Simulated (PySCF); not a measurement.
Gas-phase reaction: MoO2Cl2 + 6 OH → MoO2(OH)2 + 2 HO2 + 2 HCl

Computed with PySCF and rigid-rotor harmonic-oscillator thermochemistry at 1 bar. † marks an energy on the PBE0/def2-TZVP geometry and frequencies. MP2 and CCSD(T) freeze the core. Open shells (unrestricted): OH (multiplicity 2), HO2 (multiplicity 2); the rest are closed-shell singlets. Spin-orbit splitting is ignored; it lowers the true energy and changes the entropy of OH. Mo: scalar-relativistic def2 core potential, no spin-orbit coupling. MP2 isn't extrapolated to the basis-set limit. CCSD(T) isn't extrapolated to the basis-set limit. Warning, large T1 diagnostic: MoO2(OH)2, MoO2Cl2 (CCSD(T)/def2-TZVPP†).

r2SCAN/def2-TZVP† gives ΔH°(298 K) = -632 kJ.

What do MP2/def2-TZVPP†, PBE0/def2-SVP†, CCSD(T)/def2-TZVPP† give?

MP2/def2-TZVPP†: -618 kJ; PBE0/def2-SVP†: -690 kJ; CCSD(T)/def2-TZVPP†: -598 kJ. For scale, ΔH°(298 K) is -632 kJ at this level, -657 kJ at ωB97M-V/def2-TZVP†, and runs from -1181 to -119 kJ over the 18 levels computed.
